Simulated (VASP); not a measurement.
# InSe: structure and properties in VASP, part 3 of 5

What structure does InSe take at this level, and what are its properties? The start is a cell from a database of measured crystal structures.

VASP 6.6.1, plane waves and PAW; the level of theory is named at each step.

So far, gap on the k-mesh (eV): step 2 (relaxing cell and atoms (LDA)) 0.620; step 3 (second relaxation) 0.619. The relaxed cell has a = 3.978, c = 24.351 Å (conventional setting).

### 5. Bands along the symmetry lines (LDA)

Level of this step: LDA; plane waves and PAW (In_d, Se) (VASP).

Levels along the symmetry lines show where the bands peak and cross; KPOINTS_OPT computes them in the converged potential.

The input, INCAR:

```
SYSTEM = InSe
PREC = Accurate
ENCUT = 400
EDIFF = 1E-06
NELM = 100
ISMEAR = 0
SIGMA = 0.05
LREAL = .FALSE.
ALGO = Normal
GGA = CA
NBANDS = 33
LORBIT = 11
LWAVE = .FALSE.
LCHARG = .FALSE.
KPAR = 4
```

The input, POSCAR:

```
InSe
1.0
    1.9891432120      1.1484323689      8.1168788165
   -1.9891432120      1.1484323689      8.1168788165
    0.0000000000     -2.2968647379      8.1168788165
In Se
2 2
Direct
    0.9997355226      0.9997355226      0.9997355226
    0.1124797181      0.1124797181      0.1124797181
    0.6143096607      0.6143096607      0.6143096607
    0.8311750986      0.8311750986      0.8311750986
```

The input, KPOINTS:

```
Automatic mesh
0
Gamma
7 7 7
0 0 0
```

The input, KPOINTS_OPT:

```
Line mode
16
Line-mode
Reciprocal
  0.00000000   0.00000000   0.00000000 GAMMA
  0.50000000   0.00000000   0.00000000 L

  0.50000000   0.00000000   0.00000000 L
  0.50000000   0.18001237  -0.18001237 B1

  0.81998763   0.50000000   0.18001237 B
  0.50000000   0.50000000   0.50000000 Z

  0.50000000   0.50000000   0.50000000 Z
  0.00000000   0.00000000   0.00000000 GAMMA

  0.00000000   0.00000000   0.00000000 GAMMA
  0.34000618   0.00000000  -0.34000618 X

  0.65999382   0.34000618   0.00000000 Q
  0.50000000   0.50000000   0.00000000 F

  0.50000000   0.50000000   0.00000000 F
  0.65999382   0.65999382   0.18001237 P1

  0.65999382   0.65999382   0.18001237 P1
  0.50000000   0.50000000   0.50000000 Z

  0.50000000   0.00000000   0.00000000 L
  0.81998763   0.34000618   0.34000618 P
```

The projector-augmented-wave data sets are In_d and Se (LDA family, release 64).

Launch:

```bash
$ mpirun -np 4 vasp_std
```

The program printed:

```text
[... set-up lines as in an earlier step ...]
 entering main loop
       N       E                     dE             d eps       ncg     rms          rms(c)
DAV:   1     0.324307564411E+03    0.32431E+03   -0.14227E+04  2936   0.108E+03
DAV:   2     0.227258886199E+02   -0.30158E+03   -0.28661E+03  2984   0.318E+02
DAV:   3    -0.153601644575E+02   -0.38086E+02   -0.37410E+02  3561   0.121E+02
DAV:   4    -0.170878383086E+02   -0.17277E+01   -0.17233E+01  3461   0.268E+01
DAV:   5    -0.171667280985E+02   -0.78890E-01   -0.78878E-01  4526   0.540E+00    0.712E+00
DAV:   6    -0.167206266387E+02    0.44610E+00   -0.64170E-01  4211   0.120E+01    0.437E+00
DAV:   7    -0.166753746139E+02    0.45252E-01   -0.26849E-01  4037   0.317E+00    0.110E+00
DAV:   8    -0.166701257546E+02    0.52489E-02   -0.23597E-02  4405   0.143E+00    0.553E-01
DAV:   9    -0.166693219602E+02    0.80379E-03   -0.40197E-03  3846   0.370E-01    0.145E-01
DAV:  10    -0.166693378178E+02   -0.15858E-04   -0.22138E-04  4024   0.904E-02    0.765E-02
DAV:  11    -0.166693508079E+02   -0.12990E-04   -0.42947E-05  3989   0.498E-02    0.182E-02
DAV:  12    -0.166693466707E+02    0.41371E-05   -0.99193E-06  3989   0.262E-02    0.133E-02
DAV:  13    -0.166693471841E+02   -0.51334E-06   -0.18918E-06  2776   0.605E-03
   1 F= -.16669347E+02 E0= -.16669347E+02  d E =-.171992E-14
 Start KPOINTS_OPT (optional k-point list driver)
k-point batch [1-44\144]
       N       E                     dE             ncg
DAV:   1     0.537188867894E+04   -0.29691E+05     2920
DAV:   2    -0.792704126081E+04   -0.13299E+05     2928
DAV:   3    -0.960139228685E+04   -0.16744E+04     3553
DAV:   4    -0.967601237764E+04   -0.74620E+02     3455
DAV:   5    -0.967949525100E+04   -0.34829E+01     4552
DAV:   6    -0.967954246770E+04   -0.47217E-01     3552
DAV:   7    -0.967954451599E+04   -0.20483E-02     4512
DAV:   8    -0.967954455511E+04   -0.39128E-04     3592
DAV:   9    -0.967954455621E+04   -0.10975E-05     2472
DAV:  10    -0.967954455663E+04   -0.41985E-06     2192
[...]
k-point batch [133-144\144]
       N       E                     dE             ncg
DAV:   1     0.265375998079E+05   -0.10989E+05      792
DAV:   2     0.229829783828E+05   -0.35546E+04      800
DAV:   3     0.225434873294E+05   -0.43949E+03      962
DAV:   4     0.225240939462E+05   -0.19393E+02     1000
DAV:   5     0.225231796196E+05   -0.91433E+00     1216
DAV:   6     0.225231665009E+05   -0.13119E-01     1016
DAV:   7     0.225231659754E+05   -0.52552E-03     1200
DAV:   8     0.225231659641E+05   -0.11301E-04     1032
DAV:   9     0.225231659638E+05   -0.30803E-06      640
```

Elapsed: 5.7 min, on 4 MPI ranks of AMD EPYC 7R43, shared host; peak memory 1.4 GiB; 22 min of CPU time.

OUTCAR, selected parts (step 5):

```text
   k-points           NKPTS =     44   k-points in BZ     NKDIM =     44   number of bands    NBANDS=     33

   NELECT =      38.0000    total number of electrons

 E-fermi :   4.6125

 k-point     1 :       0.0000    0.0000    0.0000
  band No.  band energies     occupation
    ...
     15       2.7289      2.00000
     16       3.0558      2.00000
     17       3.0558      2.00000
     18       3.2357      2.00000
     19       3.2357      2.00000
     20       6.2457      0.00000
     21       6.4533      0.00000
     22       8.7081      0.00000
     23       8.7081      0.00000
     24       9.5272      0.00000
    ...

  Total       -0.0205400     -0.0205400     -0.0095283      0.0000000      0.0000000      0.0000000
  in kB       -0.2958005     -0.2958005     -0.1372183      0.0000000      0.0000000      0.0000000
  external PRESSURE =      -0.2429398 kB  Pullay stress =       0.0000000 kB

 POSITION                                       TOTAL-FORCE (eV/Angst)
 -----------------------------------------------------------------------------------
      0.00000     -0.00000     24.34420         0.000000     -0.000000      0.004661
      0.00000     -0.00000      2.73895         0.000000      0.000000     -0.003562
      0.00000     -0.00000     14.95883         0.000000     -0.000000      0.002628
      0.00000     -0.00000     20.23964         0.000000      0.000000     -0.003727
 -----------------------------------------------------------------------------------
    total drift:                               -0.000000     -0.000000     -0.001500

  FREE ENERGIE OF THE ION-ELECTRON SYSTEM (eV)
  ---------------------------------------------------
  free  energy   TOTEN  =       -16.6693471841 eV

  energy  without entropy=      -16.6693471841  energy(sigma->0) =      -16.66934718

[... 8 parts as in an earlier step ...]

[... 8 further parts left out ...]
```

Spin-orbit coupling is off here; with elements this heavy it splits and shifts levels by tenths of an eV or more.

Numbers from this step:

* bands: 33
* Fermi energy: 4.612 eV
* pressure: -0.02429 GPa
* least gap on mesh and path: 0.1867 eV
* least direct gap on mesh and path: 0.1887 eV
* valence top at k: 0.5107, 0.5107, 0.4787
* conduction bottom at k: 0.5, 0.5, 0.5
* least direct gap at k: 0.5, 0.5, 0.5

The electronic bands at the labelled points (eV, zero at the valence-band top; v1 is the highest filled band, c1 the lowest empty one):

```
          point     v4     v3     v2     v1    c1    c2    c3    c4
              Γ  -1.49  -1.49  -1.31  -1.31  1.70  1.91  4.16  4.16
0.53 of the way  -2.17  -2.08  -1.92  -1.18  1.64  2.02  3.75  4.16
              L  -2.67  -2.58  -2.36  -1.80  0.90  1.89  3.56  3.89
0.53 of the way  -3.68  -3.19  -2.34  -1.63  1.78  2.24  3.11  4.24
             B1  -3.91  -2.75  -2.45  -1.92  1.44  2.41  3.18  4.30
      jump to B  -3.91  -2.75  -2.45  -1.92  1.44  2.41  3.18  4.30
0.47 of the way  -3.10  -2.79  -2.33  -0.92  2.31  2.51  3.90  4.23
              Z  -1.57  -1.22  -1.22   0.00  0.19  1.96  4.04  4.04
0.53 of the way  -1.53  -1.26  -1.26  -1.15  1.21  1.97  4.10  4.10
              Γ  -1.49  -1.49  -1.31  -1.31  1.70  1.91  4.16  4.16
0.53 of the way  -2.74  -2.73  -1.79  -1.12  1.96  2.29  3.23  4.32
              X  -3.94  -2.80  -2.42  -1.88  1.52  2.24  3.27  4.25
      jump to Q  -3.94  -2.80  -2.42  -1.88  1.52  2.24  3.27  4.25
0.53 of the way  -3.00  -2.86  -2.65  -1.73  1.43  1.94  3.44  3.96
              F  -2.90  -2.76  -2.13  -1.65  0.90  1.88  3.12  3.33
0.53 of the way  -2.87  -2.75  -2.15  -1.72  1.00  1.80  3.12  3.43
             P1  -2.80  -2.73  -2.17  -1.85  1.19  1.66  3.17  3.61
0.53 of the way  -3.00  -2.14  -1.65  -0.57  1.83  2.41  3.77  4.19
              Z  -1.57  -1.22  -1.22   0.00  0.19  1.96  4.04  4.04
      jump to L  -2.67  -2.58  -2.36  -1.80  0.90  1.89  3.56  3.89
0.53 of the way  -2.65  -2.63  -2.27  -1.92  1.15  1.66  3.37  3.86
              P  -2.80  -2.73  -2.17  -1.85  1.19  1.66  3.17  3.61
```

Of the projections kept (In, Se), the largest for each band there; the rest of the weight can lie on other orbitals:

```
point       v4       v3       v2       v1       c1       c2       c3       c4
    Γ  Se 0.87  Se 0.87  Se 0.84  Se 0.84  Se 0.63  In 0.68  In 0.82  In 0.82
    L  Se 0.67  Se 0.80  Se 0.74  Se 0.60  In 0.56  In 0.54  In 0.62  In 0.66
   B1  Se 0.71  Se 0.72  Se 0.73  In 0.53  In 0.58  In 0.58  Se 0.52  Se 0.51
    B  Se 0.71  Se 0.72  Se 0.73  In 0.53  In 0.58  In 0.58  Se 0.52  Se 0.51
    Z  Se 0.85  Se 0.86  Se 0.86  Se 0.72  Se 0.52  In 0.59  In 0.83  In 0.83
    Γ  Se 0.87  Se 0.87  Se 0.84  Se 0.84  Se 0.63  In 0.68  In 0.82  In 0.82
```

The path lowers the gap by 0.43 eV against the mesh alone, so a band edge lies off the mesh.

### 6. Total and projected DOS (LDA)

A density of states needs more k-points than a total energy; ISMEAR = -5 takes tetrahedra, and LORBIT projects the states on the PAW spheres. The mesh is finer than in the run before.

Edit INCAR of step 5 so:

```diff
@@ -5,3 +5,3 @@
 NELM = 100
-ISMEAR = 0
+ISMEAR = -5
 SIGMA = 0.05
@@ -15 +15,2 @@
 KPAR = 4
+NEDOS = 2001
```

POSCAR is that of step 5.

The input, KPOINTS:

```
Automatic mesh
0
Gamma
10 10 10
0 0 0
```

Launch:

```bash
$ mpirun -np 4 vasp_std
```

The program printed:

```text
[... set-up lines as in an earlier step ...]
 entering main loop
       N       E                     dE             d eps       ncg     rms          rms(c)
DAV:   1     0.321472415459E+03    0.32147E+03   -0.14259E+04  7664   0.108E+03
DAV:   2     0.215201383331E+02   -0.29995E+03   -0.28551E+03  7882   0.312E+02
DAV:   3    -0.154388105064E+02   -0.36959E+02   -0.36315E+02  9439   0.120E+02
DAV:   4    -0.170916041201E+02   -0.16528E+01   -0.16489E+01  9131   0.263E+01
DAV:   5    -0.171677595560E+02   -0.76155E-01   -0.76145E-01 11831   0.529E+00    0.713E+00
DAV:   6    -0.167221390045E+02    0.44562E+00   -0.64186E-01 10964   0.120E+01    0.437E+00
DAV:   7    -0.166769827075E+02    0.45156E-01   -0.26846E-01 10605   0.317E+00    0.110E+00
DAV:   8    -0.166717482908E+02    0.52344E-02   -0.23813E-02 11720   0.144E+00    0.554E-01
DAV:   9    -0.166709475564E+02    0.80073E-03   -0.39924E-03 10075   0.367E-01    0.143E-01
DAV:  10    -0.166709642584E+02   -0.16702E-04   -0.22311E-04 10758   0.897E-02    0.769E-02
DAV:  11    -0.166709771231E+02   -0.12865E-04   -0.42028E-05 10509   0.496E-02    0.181E-02
DAV:  12    -0.166709729996E+02    0.41235E-05   -0.98982E-06 10425   0.265E-02    0.133E-02
DAV:  13    -0.166709735075E+02   -0.50795E-06   -0.18495E-06  7348   0.599E-03
   1 F= -.16670974E+02 E0= -.16670974E+02  d E =0.000000E+00
```

Wall time 4.6 min (4 MPI ranks); peak memory 1.8 GiB; 18 min of CPU time.

OUTCAR, selected parts (step 6):

```text
   k-points           NKPTS =    116   k-points in BZ     NKDIM =    116   number of bands    NBANDS=     33

   NELECT =      38.0000    total number of electrons

 E-fermi :   4.5567

 k-point     1 :       0.0000    0.0000    0.0000
  band No.  band energies     occupation
    ...
     15       2.7287      2.00000
     16       3.0547      2.00000
     17       3.0547      2.00000
     18       3.2346      2.00000
     19       3.2346      2.00000
     20       6.2451      0.00000
     21       6.4529      0.00000
     22       8.7081      0.00000
     23       8.7081      0.00000
     24       9.5273      0.00000
    ...

  Total       -0.0393287     -0.0393287      0.0019851      0.0000000     -0.0000000      0.0000000
  in kB       -0.5663810     -0.5663810      0.0285874      0.0000000     -0.0000000      0.0000000
  external PRESSURE =      -0.3680582 kB  Pullay stress =       0.0000000 kB

 POSITION                                       TOTAL-FORCE (eV/Angst)
 -----------------------------------------------------------------------------------
      0.00000     -0.00000     24.34420         0.000000     -0.000000      0.008810
      0.00000     -0.00000      2.73895         0.000000      0.000000     -0.007768
      0.00000     -0.00000     14.95883         0.000000      0.000000     -0.000097
      0.00000     -0.00000     20.23964         0.000000      0.000000     -0.000946
 -----------------------------------------------------------------------------------
    total drift:                               -0.000000     -0.000000     -0.001513

  FREE ENERGIE OF THE ION-ELECTRON SYSTEM (eV)
  ---------------------------------------------------
  free  energy   TOTEN  =       -16.6709735075 eV

  energy  without entropy=      -16.6709735075  energy(sigma->0) =      -16.67097351

[... 6 parts as in an earlier step ...]

[... 10 further parts left out ...]
```

Numbers from this step:

```yaml
irreducible_k_points: 116
fermi_energy: 4.557 eV
pressure: -0.03681 GPa
valence_top_at_k: 0.5, 0.5, 0.5
gap_on_the_k_mesh: 0.1880 eV
least_direct_gap_on_the_k_mesh: 0.1880 eV
```

The density of states has structure finer than the step of the table below, so its rows give means over 1 eV, whole bins alone (the curve runs from -12.0 to 6.51 eV). Peaks (eV: height): total -6.5: 5.65, -6.3: 5.19, -2.3: 5.10, 4.3: 6.77; Se p -5.8: 0.950, -3.9: 1.14, -2.3: 2.18, 1.9: 0.978; In p -1.8: 0.629, 3.7: 1.01, 4.2: 1.60, 5.7: 0.681; In s -6.5: 2.45, -6.3: 2.08, -5.8: 1.14, 2.0: 0.888; Se s -6.3: 0.369, -4.5: 0.0702, 1.9: 0.112, 3.7: 0.133.

States under -12.0 eV and over 6.5 eV are left out. Table of density of states by energy, zero at the valence-band top; means over each step; values in states/eV/cell:

```
energy (eV)  total    Se p     In p     In s     Se s     Se d
         -8      0       0        0        0        0        0
         -7  0.833   0.121  0.00941    0.354   0.0186  0.00365
         -6   2.11   0.355   0.0713    0.734   0.0896  0.00783
         -5  0.767   0.187   0.0244    0.212   0.0391  0.00304
         -4   2.07   0.649    0.218    0.121   0.0345  0.00417
         -3   2.99    1.15    0.337   0.0647   0.0222  0.00987
         -2   3.88    1.62    0.469   0.0817   0.0274   0.0124
         -1   1.22   0.476    0.184   0.0446  0.00760  0.00260
          0  0.107  0.0469   0.0132  0.00356  0.00170   8.5e-5
          1  0.505  0.0838   0.0410   0.0745   0.0202  0.00820
          2   3.21   0.673    0.239    0.598   0.0762   0.0581
          3   1.26   0.143    0.233   0.0587   0.0367   0.0363
          4   4.13   0.487    0.924    0.116   0.0594    0.160
          5   1.16   0.138    0.280   0.0498   0.0122   0.0659
          6   2.28   0.154    0.564   0.0183   0.0341    0.157
```

The gap on this mesh is 0.19 eV. In the top eV of the valence band the largest shares in the PAW spheres are Se p 41 % and In p 13 %; in the lowest eV of the conduction band, Se p 17 %, In s 17 % and In p 7 %. The rest lies in smaller channels or between the spheres.

### 7. Zone-centre phonons (LDA)

Zone-centre modes test whether the atoms sit at a minimum within this cell. IBRION = 8 takes the force constants from linear response, which needs tightly converged orbitals.

The input, INCAR:

```
SYSTEM = InSe
PREC = Accurate
ENCUT = 400
EDIFF = 1E-08
NELM = 100
ISMEAR = 0
SIGMA = 0.05
LREAL = .FALSE.
ALGO = Normal
GGA = CA
NBANDS = 25
LORBIT = 11
LWAVE = .FALSE.
LCHARG = .FALSE.
KPAR = 4
IBRION = 8
ISIF = 2
```

POSCAR is that of step 6.

The input, KPOINTS:

```
Automatic mesh
0
Gamma
7 7 7
0 0 0
```

Launch:

```bash
$ mpirun -np 4 vasp_std
```

The program printed:

```text
[... set-up lines as in an earlier step ...]
 entering main loop
       N       E                     dE             d eps       ncg     rms          rms(c)
[... 11 cycles as in an earlier step ...]
DAV:  12    -0.166693468028E+02    0.31724E-05   -0.10083E-05  3296   0.347E-02    0.129E-02
DAV:  13    -0.166693471433E+02   -0.34051E-06   -0.18132E-06  2886   0.818E-03    0.759E-03
DAV:  14    -0.166693472163E+02   -0.73042E-07   -0.53661E-07  3181   0.101E-02    0.175E-03
DAV:  15    -0.166693472055E+02    0.10851E-07   -0.54342E-08  2117   0.243E-03    0.585E-04
DAV:  16    -0.166693472056E+02   -0.15734E-09   -0.79108E-09  1244   0.656E-04
   1 F= -.16669347E+02 E0= -.16669347E+02  d E =-.631077E-14
 Linear response reoptimize wavefunctions to high precision
DAV:   1    -0.166693472059E+02   -0.22692E-09   -0.22260E-09  1322   0.544E-04
DAV:   2    -0.166693472059E+02   -0.63665E-10   -0.80224E-10  1241   0.263E-04
 Linear response DOF=           8
 Linear response progress:
  Degree of freedom:   1/  8
       N       E                     dE             d eps       ncg     rms          rms(c)
RMM:   1    -0.234835428497E+00   -0.23484E+00   -0.87261E-02 12081   0.440E+00
RMM:   2    -0.236673219932E+00   -0.18378E-02   -0.18735E-02 13649   0.109E+00    0.998E-02
RMM:   3    -0.236786809645E+00   -0.11359E-03   -0.25008E-03 15593   0.355E-01    0.373E-02
RMM:   4    -0.236677149094E+00    0.10966E-03   -0.22623E-04 15744   0.118E-01    0.283E-02
[...]
RMM:  31    -0.236636936507E+00   -0.20754E-07    0.17626E-07 16611   0.205E-04    0.142E-07
RMM:  32    -0.236636933142E+00    0.33657E-08    0.17782E-07 16562   0.205E-04    0.133E-07
RMM:  33    -0.236636904926E+00    0.28216E-07    0.17831E-07 16545   0.205E-04    0.157E-07
 first order change of Fermi-energy  -0.20183E-05
 force on displaced ion       1 direction 1 :  -5.342   0.000  -0.000
 Linear response progress:
  Degree of freedom:   2/  8
       N       E                     dE             d eps       ncg     rms          rms(c)
RMM:   1    -0.248170255946E+00   -0.24817E+00   -0.84114E-02  2994   0.463E+00
RMM:   2    -0.250292718010E+00   -0.21225E-02   -0.23350E-02  3436   0.121E+00    0.143E-01
RMM:   3    -0.250244198191E+00    0.48520E-04   -0.31451E-03  4008   0.430E-01    0.602E-02
RMM:   4    -0.250032327935E+00    0.21187E-03   -0.31168E-04  4035   0.125E-01    0.403E-02
[...]
RMM:  10    -0.249906242934E+00    0.44879E-05   -0.41312E-08  4198   0.118E-03    0.110E-03
RMM:  11    -0.249906313003E+00   -0.70070E-07    0.51762E-08  4086   0.673E-04    0.139E-04
RMM:  12    -0.249906315801E+00   -0.27976E-08   -0.57274E-08  4147   0.460E-04    0.716E-04
 first order change of Fermi-energy  -0.88697E+00
 force on displaced ion       1 direction 3 :   0.000   0.000 -11.446
 Linear response progress:
  Degree of freedom:   3/  8
       N       E                     dE             d eps       ncg     rms          rms(c)
RMM:   1    -0.234878526199E+00   -0.23488E+00   -0.87624E-02 12072   0.440E+00
RMM:   2    -0.236672190596E+00   -0.17937E-02   -0.18625E-02 13656   0.109E+00    0.998E-02
RMM:   3    -0.236785560426E+00   -0.11337E-03   -0.24722E-03 15509   0.356E-01    0.373E-02
RMM:   4    -0.236675214364E+00    0.11035E-03   -0.22503E-04 15764   0.119E-01    0.281E-02
[...]
RMM:  26    -0.236634178715E+00   -0.16581E-07    0.29580E-08 16048   0.218E-04    0.212E-07
RMM:  27    -0.236634215953E+00   -0.37239E-07    0.43963E-08 16006   0.218E-04    0.228E-07
RMM:  28    -0.236634169401E+00    0.46552E-07    0.31279E-08 15933   0.218E-04    0.195E-07
```

Run time: 51 min. Hardware: 4 MPI ranks.

The run was cut off at its time limit.

More ranks or a longer limit would be the way on.

[end of part 3 of 5]

[Lines on the potential files, build, host, timing and source positions are cut from VASP's logs without a mark.]

[Logs are printed without paths, hosts, clocks, repeated set-up lines and the standing remarks that a program may print on its own settings, such as how far it seeks lower states.]

[Hosts, paths, dates, database ids (printed as entryN), source tags and the programs' standing remarks are cut or masked in the printed files.]

[A measured line is paired with the nearest computed mode of its activity, which favours agreement.]

[In band tables of VASP the shares of atoms and orbitals are scaled to a sum of 1 inside the atoms' spheres.]
